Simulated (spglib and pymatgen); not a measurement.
Total pair distribution g(r) of the ideal crystal, all pairs weighted alike, broadened by a Gaussian of σ = 0.08 Å:

```
r (Å) | g(r)
      2.3 |  0.00
      2.4 | # 0.06
      2.5 | ###### 0.56
      2.6 | ################ 1.59
      2.7 | ####################### 2.32
      2.8 | ################## 1.78
      2.9 | ########### 1.12
      3.0 | ############### 1.47
      3.1 | ################### 1.87
      3.2 | ################### 1.87
      3.3 | ############################## 3.00
      3.4 | ############################ 2.78
      3.5 | ############ 1.25
      3.6 | ###### 0.61
      3.7 | ### 0.28
      3.8 | ##### 0.50
      3.9 | ####### 0.66
      4.0 | ### 0.29
      4.1 | ### 0.26
      4.2 | ###### 0.56
      4.3 | #### 0.40
      4.4 | ### 0.26
      4.5 | ########### 1.07
      4.6 | ################# 1.71
      4.7 | ############### 1.54
      4.8 | ############## 1.36
      4.9 | #### 0.44
      5.0 | # 0.09
      5.1 | #### 0.42
      5.2 | ########### 1.11
      5.3 | ############# 1.34
      5.4 | ################# 1.67
      5.5 | ################## 1.81
      5.6 | ########## 1.03
      5.7 | ######## 0.79
      5.8 | ############ 1.16
      5.9 | ############ 1.17
      6.0 | ########## 1.00
```

Question: Pick the candidate that matches the pair distribution.
(A) NdAl2Pt3, P6/mmm (No. 191), a = b = 5.5818 Å, c = 3.9563 Å, α = β = 90.00°, γ = 120.00°
(B) ZrAlPt, P-62m (No. 189), a = b = 6.8241 Å, c = 3.9537 Å, α = β = 90.00°, γ = 120.00°
(C) LaAlPt, Pnma (No. 62), a = 7.3123 Å, b = 4.5781 Å, c = 7.7840 Å, α = β = γ = 90.00°
(D) LaAl2Pt3, P6/mmm (No. 191), a = b = 5.6370 Å, c = 3.9527 Å, α = β = 90.00°, γ = 120.00°

Answer: C, LaAlPt, Pnma (No. 62), a = 7.3123 Å, b = 4.5781 Å, c = 7.7840 Å, α = β = γ = 90.00°

Other candidates: LaAl2Pt3, DFT-relaxed, Materials Project mp-1222903; NdAl2Pt3, DFT-relaxed, Materials Project mp-1220172; ZrAlPt, DFT-relaxed, Materials Project mp-1080760.

Coordinates from mp-1103109 of the Materials Project (computed, not measured). By spglib and pymatgen, symprec 0.01 Å.
